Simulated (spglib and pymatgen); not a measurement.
```yaml
crystal:
  lattice:
    - [6.87020, 0.00000, 0.00000]
    - [-3.43510, 5.94977, 0.00000]
    - [0.00000, 0.00000, 10.07937]
  atoms:
    - { symbol: K, position: [0.66667, 0.33333, 0.55736] }
    - { symbol: K, position: [0.33333, 0.66667, 0.44264] }
    - { symbol: K, position: [0.33333, 0.66667, 0.05736] }
    - { symbol: K, position: [0.66667, 0.33333, 0.94264] }
    - { symbol: Ti, position: [0.00000, 0.00000, 0.50000] }
    - { symbol: Ti, position: [0.00000, 0.00000, 0.00000] }
    - { symbol: Si, position: [0.75229, 0.12941, 0.25000] }
    - { symbol: Si, position: [0.24771, 0.87059, 0.75000] }
    - { symbol: Si, position: [0.62288, 0.75229, 0.75000] }
    - { symbol: Si, position: [0.37712, 0.24771, 0.25000] }
    - { symbol: Si, position: [0.87059, 0.62288, 0.25000] }
    - { symbol: Si, position: [0.12941, 0.37712, 0.75000] }
    - { symbol: O, position: [0.22311, 0.97785, 0.88743] }
    - { symbol: O, position: [0.77689, 0.02215, 0.11257] }
    - { symbol: O, position: [0.24526, 0.22311, 0.38743] }
    - { symbol: O, position: [0.75474, 0.77689, 0.61257] }
    - { symbol: O, position: [0.02215, 0.24526, 0.88743] }
    - { symbol: O, position: [0.97785, 0.75474, 0.11257] }
    - { symbol: O, position: [0.77689, 0.02215, 0.38743] }
    - { symbol: O, position: [0.22311, 0.97785, 0.61257] }
    - { symbol: O, position: [0.75474, 0.77689, 0.88743] }
    - { symbol: O, position: [0.24526, 0.22311, 0.11257] }
    - { symbol: O, position: [0.97785, 0.75474, 0.38743] }
    - { symbol: O, position: [0.02215, 0.24526, 0.61257] }
    - { symbol: O, position: [0.08145, 0.59322, 0.75000] }
    - { symbol: O, position: [0.91855, 0.40678, 0.25000] }
    - { symbol: O, position: [0.48823, 0.08145, 0.25000] }
    - { symbol: O, position: [0.51177, 0.91855, 0.75000] }
    - { symbol: O, position: [0.40678, 0.48823, 0.75000] }
    - { symbol: O, position: [0.59322, 0.51177, 0.25000] }
```

Problem. Give it as an XYZ file.

Solution. 
```xyz
30
Lattice="6.8702 0.0000 0.0000 -3.4351 5.9498 0.0000 0.0000 0.0000 10.0794" Properties=species:S:1:pos:R:3 pbc="T T T"
K      3.4351     1.9833     5.6178
K      0.0000     3.9665     4.4615
K      0.0000     3.9665     0.5782
K      3.4351     1.9833     9.5012
Ti     0.0000     0.0000     5.0397
Ti     0.0000     0.0000     0.0000
Si     4.7238     0.7700     2.5198
Si    -1.2887     5.1798     7.5595
Si     1.6951     4.4760     7.5595
Si     1.7400     1.4738     2.5198
Si     3.8415     3.7060     2.5198
Si    -0.4064     2.2438     7.5595
O     -1.8262     5.8180     8.9447
O      5.2613     0.1318     1.1346
O      0.9186     1.3275     3.9051
O      2.5165     4.6223     6.1743
O     -0.6903     1.4592     8.9447
O      4.1254     4.4905     1.1346
O      5.2613     0.1318     3.9051
O     -1.8262     5.8180     6.1743
O      2.5165     4.6223     8.9447
O      0.9186     1.3275     1.1346
O      4.1254     4.4905     3.9051
O     -0.6903     1.4592     6.1743
O     -1.4782     3.5295     7.5595
O      4.9133     2.4202     2.5198
O      3.0744     0.4846     2.5198
O      0.3607     5.4652     7.5595
O      1.1175     2.9049     7.5595
O      2.3176     3.0449     2.5198
```

The structure is the DFT-relaxed one (GGA, GGA+U or r2SCAN) of Materials Project entry mp-6810. (spglib and pymatgen; tolerance 0.01 Å.)
